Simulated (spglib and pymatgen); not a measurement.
Space group P4/mmm (No. 123); a = b = 4.0217 Å, c = 7.0906 Å, α = β = γ = 90.00°

```csv
atom,site,symmetry,x,y,z
Hg,1c,4/mmm,0.5000,0.5000,0.0000
As,1b,4/mmm,0.0000,0.0000,0.5000
Pd,1a,4/mmm,0.0000,0.0000,0.0000
Pd,4i,2mm.,0.0000,0.5000,0.2923
```

Q: How many optical modes are there at Γ, of which symmetry, and which show in IR and Raman spectra?

A: Point group 4/mmm, 7 atoms in the primitive cell, 21 modes. Γ = A1g + B1g + 2Eg + 4A2u + B2u + 5Eu. Acoustic: A2u + Eu. IR active: 3A2u + 4Eu. Raman active: A1g + B1g + 2Eg. Silent: B2u. (Labels as in phonopy's character tables, standard setting.)

Coordinates from mp-1077915 of the Materials Project (computed, not measured). (spglib and pymatgen; tolerance 0.01 Å.)
